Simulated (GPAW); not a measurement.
## Parameter sweep on CaCd3 (P6_3/mmc, 8 atoms in the cell)

```cif
data_Ca2Cd6
_chemical_formula_sum 'Ca2 Cd6'
_space_group_name_H-M_alt 'P63/mmc'
_space_group_IT_number 194
_space_group_name_Hall '-P 6c 2c'
_cell_length_a 6.70323
_cell_length_b 6.70323
_cell_length_c 4.99886
_cell_angle_alpha 90.000
_cell_angle_beta 90.000
_cell_angle_gamma 120.000
loop_
_atom_site_label
_atom_site_type_symbol
_atom_site_symmetry_multiplicity
_atom_site_Wyckoff_symbol
_atom_site_fract_x
_atom_site_fract_y
_atom_site_fract_z
_atom_site_occupancy
Ca1 Ca 2 d 0.66667 0.33333 0.25000 1
Cd1 Cd 6 h 0.15741 0.31481 0.25000 1
```

Base run A: GPAW 25.7.0 with PBEsol, GPAW PAW datasets PBEsol (made by gpaw-setup), self-consistent single point.

Its settings: mode = pw; ecut = 550 eV; xc = PBEsol; kpts = 4 4 5; mesh shift (steps) = 0 0 0; occupations.name = methfessel-paxton; occupations.width = 0.1 eV; occupations.order = 1; nbands = -12; convergence.density = 1e-05 e/electron; convergence.energy = 1e-05 eV/electron; symmetry.symmorphic = false; symmetry.tolerance = 0.0005; maxiter = 100.

The starting cell comes from a database of computed structures (which also holds hypothetical and non-ambient phases and stackings), without a prior relaxation at this level.

ΔF is the free energy per atom less that of run A. 

Run A gave: pressure (GPa) -2.01; largest force (eV/Å) 0.061; k-points 12; rough core time (s) 100.

Runs:
- B: kpts, kpts_shift = 2 2 3, 0 0 0
- C: kpts, kpts_shift = 2 2 3, 0.5 0.5 0.5
- D: kpts, kpts_shift = 3 3 3, 0 0 0
- E: kpts, kpts_shift = 3 3 3, 0.5 0.5 0.5
- F: kpts, kpts_shift = 3 3 4, 0 0 0
- G: kpts, kpts_shift = 3 3 4, 0.5 0.5 0.5
- H: kpts, kpts_shift = 4 4 5, 0.5 0.5 0.5
- I: kpts, kpts_shift = 4 4 5, 0 0 0.5

### Question
What does run H change against A?

### Answer
The free energy goes up by 8.6 meV/atom, the pressure stays near -1.95 GPa while the zz stress (positive for compression) goes from -1.77 to -2.07 GPa and the largest force moves little (0.061 to 0.060 eV/Å).

```
run  ΔF (meV/atom)  pressure (GPa)  largest force (eV/Å)  k-points  rough core time (s)
---  -------------  --------------  --------------------  --------  -------------------
A             0.00           -2.01                 0.061        12                  100
B             -2.5           -1.71                 0.077         4                   60
C             33.3           -2.02                 0.119         4                   50
D             19.5           -2.01                 0.021         6                   60
E             16.4           -1.85                 0.009         8                   80
F             14.0           -1.95                 0.034         9                   90
G             17.8           -2.00                 0.088         8                   80
H              8.6           -1.95                 0.060        18                  200
I              9.1           -2.12                 0.072        12                  100
```
